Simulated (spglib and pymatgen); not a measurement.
CrRh₃ in Pm-3m

Space group Pm-3m (No. 221); a = 3.7906 Å, b = 3.7906 Å, c = 3.7906 Å, α = 90.00°, β = 90.00°, γ = 90.00°

| atom | site | symmetry | x | y | z |
|---|---|---|---|---|---|
| Cr | 1a | m-3m | 0.0000 | 0.0000 | 0.0000 |
| Rh | 3c | 4/mm.m | 0.0000 | 0.5000 | 0.5000 |

All Cr atoms are moved by 0.15 Å along [010], the rest is kept.

Q: What space group results, and how do the sites split?

A: Tetragonal, point group 4mm (order 8, from 48), Pearson symbol tP4. (No energy is implied.) Sites in one of the equivalent settings:

Space group P4mm (No. 99); a = 3.7906 Å, b = 3.7906 Å, c = 3.7906 Å, α = 90.00°, β = 90.00°, γ = 90.00°

| atom | site | symmetry | x | y | z |
|---|---|---|---|---|---|
| Cr | 1a | 4mm | 0.0000 | 0.0000 | 0.0396 |
| Rh | 2c | 2mm. | 0.0000 | 0.5000 | 0.5000 |
| Rh | 1b | 4mm | 0.5000 | 0.5000 | 0.0000 |

Structure: Materials Project mp-12585, relaxed with DFT. (spglib and pymatgen; tolerance 0.01 Å.)
